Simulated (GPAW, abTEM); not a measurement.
## ZnO monolayer, F on a O site: the scripts behind a bonding study

Short scripts, each with its output. The sheet lies in the middle of a cell with vacuum above and below.

**1. Relax the structure**

```text
cell
1.0
     9.870000000    0.000000000    0.000000000
     0.000000000   11.396894314    0.000000000
     0.000000000    0.000000000   10.000000000
Zn O F
12 11 1
Direct
0.003291480 0.998926451 0.498943656
0.170202253 0.248664185 0.500638078
0.999346672 0.499326037 0.502267539
0.166752206 0.751022761 0.497798762
0.335158776 0.998800151 0.499754220
0.498598458 0.249303752 0.498625655
0.331069280 0.500411368 0.503319604
0.498486001 0.752970028 0.500101616
0.666910150 0.001083108 0.500600341
0.832910042 0.251029444 0.501677967
0.665137998 0.502198613 0.501025860
0.835626402 0.752667072 0.504371151
0.164492465 0.084852006 0.495396923
0.999494690 0.335899134 0.495879719
0.164437910 0.583030745 0.498244283
0.002319602 0.834915502 0.501004989
0.498103811 0.082863226 0.501060711
0.331620657 0.332155388 0.499974671
0.332042562 0.833668364 0.504200510
0.832619555 0.081328369 0.499301315
0.668553398 0.333834500 0.501770282
0.832729295 0.584190616 0.499848857
0.663836887 0.830799110 0.498991068
0.501503636 0.582996688 0.498224742
```

```python
from ase.constraints import FixSymmetry
from ase.filters import FrechetCellFilter
from ase.io import read, write
from ase.optimize import BFGS
from ase.parallel import parprint
from gpaw import GPAW, PW, FermiDirac

atoms = read("start.vasp")
atoms.set_initial_magnetic_moments([0.1, 0.1, 0.1, 0.1, 0.1, 0.1, 0.1, 0.1, 0.1, 0.1, 0.1, 0.1, 0.1, 0.1, 0.1, 0.1, 0.1, 0.1, 0.1, 0.1, 0.1, 0.1, 0.1, 0.1])
atoms.calc = GPAW(mode=PW(400), xc="PBE", kpts={"size": (1, 1, 1), "gamma": True},
                 occupations=FermiDirac(0.05), maxiter=160, symmetry={"tolerance": 1e-5}, txt="relax.txt")
BFGS(atoms, maxstep=0.15).run(fmax=0.05, steps=35)
parprint("cell  %.4f %.4f %.4f  %.2f %.2f %.2f" % tuple(atoms.cell.cellpar()))
parprint("volume %.3f A^3, largest force %.3f eV/A, largest stress %.2f GPa" % (atoms.get_volume(), abs(atoms.get_forces()).max(), 160.218 * abs(atoms.get_stress()[[0, 1, 5]]).max()))
atoms.set_constraint()
write("relaxed.vasp", atoms, direct=True)
```

```console
$ OMP_NUM_THREADS=1 mpirun -n 4 gpaw python run.py > gpaw.log
```

```text
      Step        Energy          fmax
BFGS:    0      -79.570328        2.967816
BFGS:    1      -79.882285        1.957153
BFGS:    2      -80.159953        0.545106
BFGS:    3      -80.199823        0.541726
BFGS:    4      -80.251226        0.333948
BFGS:    5      -80.266101        0.175241
BFGS:    6      -80.272226        0.132077
BFGS:    7      -80.275942        0.126651
BFGS:    8      -80.278916        0.116731
BFGS:    9      -80.280869        0.088028
BFGS:   10      -80.281943        0.061440
BFGS:   11      -80.282738        0.076969
BFGS:   12      -80.283669        0.082645
BFGS:   13      -80.284723        0.068972
BFGS:   14      -80.285567        0.053230
BFGS:   15      -80.286086        0.045492
cell  9.8700 11.3969 10.0000  90.00 90.00 90.00
volume 1124.873 A^3, largest force 0.037 eV/A, largest stress 10.76 GPa
```

Time: 5.8 min on 4 cores of Arm Neoverse V2 (shared host), peak memory 1.6 GiB.

**2. Build the all-electron density and subtract free atoms**

```text
cell
1.0
     9.870000000    0.000000000    0.000000000
     0.000000000   11.396894314    0.000000000
     0.000000000    0.000000000   10.000000000
Zn O F
12 11 1
Direct
0.000259828 0.002097402 0.499510099
0.164934021 0.249894533 0.499330931
0.999331103 0.501324121 0.500062856
0.163765285 0.752826863 0.500302530
0.330686849 0.001602567 0.499908238
0.500025287 0.244917768 0.500304964
0.316432735 0.491495967 0.500388231
0.499710460 0.766502516 0.500248517
0.669043321 0.001647381 0.500116979
0.834831789 0.249685914 0.500043095
0.682360762 0.491807183 0.500389189
0.835777619 0.753246602 0.500642603
0.166191823 0.084727332 0.500017098
0.999849780 0.335442244 0.500413039
0.165730919 0.587159462 0.500394062
0.999904971 0.835965223 0.499901570
0.499830360 0.079345393 0.499876205
0.335430621 0.330909537 0.500146446
0.330414689 0.833777871 0.499524469
0.833878574 0.084399414 0.500041652
0.664691677 0.330961279 0.499888636
0.833311362 0.587468372 0.500483131
0.668977448 0.833759373 0.500390608
0.499741732 0.582317898 0.500120040
```

```python
import numpy as np
from ase.io import read
from ase.units import Bohr
from gpaw import GPAW, PW, FermiDirac
from gpaw.calculator import GPAW as OldGPAW
from gpaw.mpi import serial_comm, world
from scipy.special import erfc
from scipy.spatial import cKDTree

atoms = read("cell.vasp")
atoms.set_initial_magnetic_moments([0.1, 0.1, 0.1, 0.1, 0.1, 0.1, 0.1, 0.1, 0.1, 0.1, 0.1, 0.1, 0.1, 0.1, 0.1, 0.1, 0.1, 0.1, 0.1, 0.1, 0.1, 0.1, 0.1, 0.1])
atoms.calc = GPAW(mode=PW(500), xc="PBE", kpts={"size": (2, 1, 1), "gamma": True},
                 occupations=FermiDirac(0.05), maxiter=160, symmetry={"tolerance": 1e-5}, txt="scf.txt")
atoms.get_potential_energy()
rho = atoms.calc.get_all_electron_density(gridrefinement=2)
moments = atoms.get_magnetic_moments() if atoms.calc.get_number_of_spins() == 2 else np.zeros(len(atoms))
total = atoms.get_magnetic_moment() if moments.any() else 0.0
if world.rank == 0:
    free = OldGPAW(mode=PW(500), xc="PBE", txt=None, communicator=serial_comm)
    neutral = atoms.copy()
    neutral.set_initial_magnetic_moments(None)
    free.initialize(neutral)
    free.set_positions(neutral)
    drho = rho - free.get_all_electron_density(gridrefinement=2)
    # GPAW starts from confined atoms: exchange their smooth part for that of the datasets' free atoms
    h = np.stack(np.meshgrid(*[np.fft.fftfreq(n, 1 / n) for n in drho.shape], indexing="ij"), -1)
    gabs = np.linalg.norm(h @ atoms.cell.reciprocal(), axis=-1)
    tails = np.fft.fftn(free.get_pseudo_density(gridrefinement=2))
    g, form, v0 = np.linspace(0, gabs.max(), 1500), {}, 0
    for e in set(atoms.symbols):
        idx = atoms.symbols.search(e)
        d = free.setups[idx[0]].data
        r, w = d.rgd.r_g * Bohr, d.rgd.r_g**2 * d.rgd.dr_g
        j0 = np.sinc(2 * g[:, None] * r)
        smooth = sum(f * p**2 for f, p in zip(d.f_j, d.phit_jg)) + np.sqrt(4 * np.pi) * d.nct_g
        full = sum(f * p**2 for f, p in zip(d.f_j, d.phi_jg)) + np.sqrt(4 * np.pi) * d.nc_g
        phase = sum(np.exp(-2j * np.pi * h @ s) for s in atoms.get_scaled_positions()[idx])
        tails -= np.interp(gabs, g, j0 @ (smooth * w)) * phase * drho.size / atoms.get_volume()
        form[e] = j0 @ (full * w)
        v0 += 2 * np.pi / 3 * 14.3996 * (full * w * r**2).sum() * len(idx)  # V A^3
    tails *= 0.5 * erfc((gabs - 1.8) / 0.25)  # the tails differ at long wavelengths alone
    drho += np.fft.ifftn(tails).real  # crystal minus superposed spherical free atoms
    np.save("drho.npy", drho)
    dv = atoms.get_volume() / drho.size
    print("grid", drho.shape, " electrons %.3f" % (rho.sum() * dv), " moved by bonding %.3f e" % (abs(drho).sum() * dv / 2))
    pts = np.indices(drho.shape).reshape(3, -1).T / drho.shape @ atoms.cell
    shifts = (np.indices((3, 3, 3)).reshape(3, -1).T - 1) @ atoms.cell
    images = (atoms.positions[None] + shifts[:, None]).reshape(-1, 3)
    dist, idx = cKDTree(images).query(pts, k=4)
    out = drho.ravel()[dist[:, 0] > 0.5]
    print("deformation density beyond 0.5 A of the nuclei: max %.3f, min %.3f e/A^3" % (out.max(), out.min()))
    tie = dist < dist[:, :1] + 1e-4
    q = -np.bincount((idx % len(atoms))[tie], (drho.ravel()[:, None] / tie.sum(1, keepdims=True) * tie)[tie], len(atoms)) * dv
    print("atom        x       y       z   Voronoi charge  moment")
    for a, s, c, m in zip(atoms, atoms.get_scaled_positions(), q, moments):
        print("%-2s%-3d %7.4f %7.4f %7.4f %10.3f %10.2f" % (a.symbol, a.index + 1, *s, c, m))
    np.savez("free.npz", g=g, **form)
    print("mean inner potential of superposed free atoms %.3f V" % (v0 / atoms.get_volume()))
    print("total magnetic moment %.3f muB" % total)
```

```console
$ OMP_NUM_THREADS=1 mpirun -n 4 gpaw python run.py > gpaw.log
```

```text
grid (108, 120, 108)  electrons 457.000  moved by bonding 6.588 e
deformation density beyond 0.5 A of the nuclei: max 0.225, min -0.182 e/A^3
atom        x       y       z   Voronoi charge  moment
Zn1    0.0003  0.0021  0.4995      0.428      -0.00
Zn2    0.1649  0.2499  0.4993      0.429      -0.00
Zn3    0.9993  0.5013  0.5001      0.426      -0.00
Zn4    0.1638  0.7528  0.5003      0.426      -0.00
Zn5    0.3307  0.0016  0.4999      0.427      -0.00
Zn6    0.5000  0.2449  0.5003      0.431      -0.00
Zn7    0.3164  0.4915  0.5004      0.433      -0.00
Zn8    0.4997  0.7665  0.5002      0.439      -0.00
Zn9    0.6690  0.0016  0.5001      0.427      -0.00
Zn10   0.8348  0.2497  0.5000      0.429      -0.00
Zn11   0.6824  0.4918  0.5004      0.434      -0.00
Zn12   0.8358  0.7532  0.5006      0.426      -0.00
O 13   0.1662  0.0847  0.5000     -0.449       0.00
O 14   0.9998  0.3354  0.5004     -0.454       0.00
O 15   0.1657  0.5872  0.5004     -0.448       0.00
O 16   0.9999  0.8360  0.4999     -0.449       0.00
O 17   0.4998  0.0793  0.4999     -0.453       0.00
O 18   0.3354  0.3309  0.5001     -0.451       0.00
O 19   0.3304  0.8338  0.4995     -0.445       0.00
O 20   0.8339  0.0844  0.5000     -0.451       0.00
O 21   0.6647  0.3310  0.4999     -0.451       0.00
O 22   0.8333  0.5875  0.5005     -0.450       0.00
O 23   0.6690  0.8338  0.5004     -0.444       0.00
F 24   0.4997  0.5823  0.5001     -0.213      -0.00
mean inner potential of superposed free atoms 4.031 V
total magnetic moment 0.000 muB
```

Time: 3.5 min.

**3. Scan a probe**

```python
import abtem
import numpy as np
from ase.build import make_supercell
from ase.io import read

abtem.config.set({"dask.lazy": False, "fft": "fftw", "diagnostics.progress_bar": False})
M = [[1, 0, 0], [0, 1, 0], [0, 0, 1]]  # rows: x, y and beam direction in the primitive cell's axes
unit = make_supercell(read("cell.vasp"), M)
unit.set_cell(list(unit.cell.lengths()) + [90, 90, 90], scale_atoms=True)
unit.positions[:, 2] += 0.5002  # keeps atomic planes off the slice boundaries
unit.wrap()
slab = unit * (2, 2, 1)
print(slab.get_chemical_formula(), "| box %.2f x %.2f x %.2f A" % tuple(slab.cell.lengths()))

# change of the potential by bonding, from the DFT deformation density (Poisson's equation term by term)
drho = np.load("drho.npy")
prim = read("cell.vasp")
h = np.stack(np.meshgrid(*[np.fft.fftfreq(n, 1 / n) for n in drho.shape], indexing="ij"), -1).reshape(-1, 3).astype(int)
g2 = ((h @ prim.cell.reciprocal()) ** 2).sum(1)
keep = (g2 > 0) & (g2 < 2.5**2)
shape = (71, 82, 60)
vg = np.zeros(shape, complex)
hm = h[keep] @ np.array(M).T
move = np.exp(-2j * np.pi * hm[:, 2] * (0.5002 / unit.cell[2, 2] - 0.5 / shape[2]))  # the same shift, sampled at mid-points
vg[tuple(hm.T % np.array(shape)[:, None])] = -14.3996 / np.pi * (np.fft.fftn(drho).ravel() / drho.size)[keep] / g2[keep] * move
dV = np.fft.ifftn(vg).real * vg.size
dV -= dV[:, :, 0].mean()  # zero in the vacuum
dV = dV.reshape(71, 82, 10, 6).mean(3) * unit.cell[2, 2] / 10  # V A, projected in each slice
dV = np.tile(dV.transpose(2, 0, 1), (1, 2, 2))


def build(atoms):
    p = abtem.Potential(atoms, gpts=(142, 164), slice_thickness=[slab.cell[2, 2] / 10] * 10,
                        parametrization="lobato", projection="finite", exit_planes=5).build()
    p.array[:] += BONDING * dV
    return p


def potentials():
    yield build(slab)  # atoms at rest


for label, BONDING in (("IAM", 0.0), ("DFT", 1.0)):
    print("=====", label)
    potential = build(slab)
    print("grid", potential.gpts, "slices", potential.num_slices)
    thickness = potential.exit_thicknesses
    probe = abtem.Probe(energy=60000, semiangle_cutoff=35, defocus=5)
    probe.grid.match(potential)
    print("wavelength %.5f A, largest angle on the grid %.0f mrad" % (probe.wavelength, min(probe.cutoff_angles)))
    detectors = {"ABF": (18, 35), "BF": (0, 18), "LAADF": (42, 112)}  # mrad
    columns = [  # name, x, y (A)
        ("F", 4.932, 6.637),
        ("Zn_1st", 6.735, 5.605),
        ("O_2nd", 3.311, 3.771),
        ("Zn_3rd", 1.616, 8.580),
        ("Zn_far", 0.003, 0.024),
        ("O_far", 8.230, 0.962),
        ("void", 0.000, 7.693),
    ]
    scan = abtem.GridScan(start=(0.0000, 0.0000), end=(9.8700, 11.3969), gpts=(30, 34), endpoint=False)
    dets = [abtem.AnnularDetector(*v) for v in detectors.values()] + [abtem.PixelatedDetector(max_angle=52)]
    runs = [probe.scan(p, scan=scan, detectors=dets, max_batch=32) for p in potentials()]
    out = [sum(x[1:], x[0]) / len(x) for x in zip(*runs)]
    images = dict(zip(detectors, out))
    images["iCOM"] = out[-1].center_of_mass().integrate_gradient()
    np.save(label + "_pacbed.npy", out[-1].array.mean(axis=(1, 2)))
    print("PACBED pixel %.3f x %.3f mrad" % out[-1].angular_sampling)
    for name, im in images.items():
        im = im.interpolate(sampling=0.1, boundary="periodic").gaussian_filter(0.35)
        np.save(label + "_" + name + ".npy", im.array)
        print(name, "signal at the columns" + (", fraction of the beam" if name in detectors else ""))
        print("  t (A)     mean" + "".join("%10s" % c[0][:9] for c in columns))
        for t, a in list(zip(thickness, im.array))[1:]:
            at = [a[round((x - 0.0000) / im.sampling[0]) % a.shape[0], round((y - 0.0000) / im.sampling[1]) % a.shape[1]] for _, x, y in columns]
            print("%7.1f %8.5f" % (t, a.mean()) + "".join("%10.5f" % v for v in at))
```

```console
$ python run.py
```

```text
F4O44Zn48 | box 19.74 x 22.79 x 10.00 A
===== IAM
grid (142, 164) slices 10
wavelength 0.04866 A, largest angle on the grid 116 mrad
PACBED pixel 2.465 x 2.135 mrad
ABF signal at the columns, fraction of the beam
  t (A)     mean         F    Zn_1st     O_2nd    Zn_3rd    Zn_far     O_far      void
    5.0  0.71641   0.71642   0.71648   0.71642   0.71648   0.71648   0.71642   0.71638
   10.0  0.71257   0.71310   0.69951   0.71323   0.69933   0.70101   0.71327   0.71487
BF signal at the columns, fraction of the beam
  t (A)     mean         F    Zn_1st     O_2nd    Zn_3rd    Zn_far     O_far      void
    5.0  0.27836   0.27835   0.27828   0.27835   0.27828   0.27828   0.27835   0.27839
   10.0  0.27712   0.27719   0.26944   0.27768   0.26933   0.27024   0.27767   0.27897
LAADF signal at the columns, fraction of the beam
  t (A)     mean         F    Zn_1st     O_2nd    Zn_3rd    Zn_far     O_far      void
    5.0  0.00000   0.00000   0.00001   0.00000   0.00001   0.00001   0.00000   0.00000
   10.0  0.00378   0.00347   0.01924   0.00303   0.01925   0.01737   0.00301   0.00067
iCOM signal at the columns
  t (A)     mean         F    Zn_1st     O_2nd    Zn_3rd    Zn_far     O_far      void
    5.0  0.00564   0.00542   0.00635   0.00565   0.00636   0.00640   0.00565   0.00526
   10.0  0.00564   0.00748   0.01903   0.00844   0.01910   0.01881   0.00840   0.00070
===== DFT
grid (142, 164) slices 10
wavelength 0.04866 A, largest angle on the grid 116 mrad
PACBED pixel 2.465 x 2.135 mrad
ABF signal at the columns, fraction of the beam
  t (A)     mean         F    Zn_1st     O_2nd    Zn_3rd    Zn_far     O_far      void
    5.0  0.71641   0.71640   0.71650   0.71639   0.71650   0.71650   0.71639   0.71639
   10.0  0.71255   0.71318   0.69929   0.71332   0.69912   0.70081   0.71336   0.71488
BF signal at the columns, fraction of the beam
  t (A)     mean         F    Zn_1st     O_2nd    Zn_3rd    Zn_far     O_far      void
    5.0  0.27836   0.27837   0.27826   0.27839   0.27826   0.27825   0.27839   0.27838
   10.0  0.27712   0.27723   0.26943   0.27774   0.26932   0.27023   0.27773   0.27896
LAADF signal at the columns, fraction of the beam
  t (A)     mean         F    Zn_1st     O_2nd    Zn_3rd    Zn_far     O_far      void
    5.0  0.00000   0.00000   0.00001   0.00000   0.00001   0.00001   0.00000   0.00000
   10.0  0.00379   0.00339   0.01931   0.00295   0.01934   0.01745   0.00293   0.00067
iCOM signal at the columns
  t (A)     mean         F    Zn_1st     O_2nd    Zn_3rd    Zn_far     O_far      void
    5.0  0.00515   0.00506   0.00620   0.00488   0.00604   0.00600   0.00477   0.00482
   10.0  0.00515   0.00717   0.01950   0.00695   0.01912   0.01867   0.00665   0.00044
```

Time: 48 s on 1 core of Arm Neoverse V2 (shared host), peak memory 1.1 GiB.

[Outputs are excerpts: Python notices, other lines and further rows are left out; steps that failed or that the build refused (PBEsol, TPSS) are not shown.]

[Logs are printed without paths, hosts, clocks, repeated set-up lines and the standing remarks that a program may print on its own settings, such as how far it seeks lower states.]
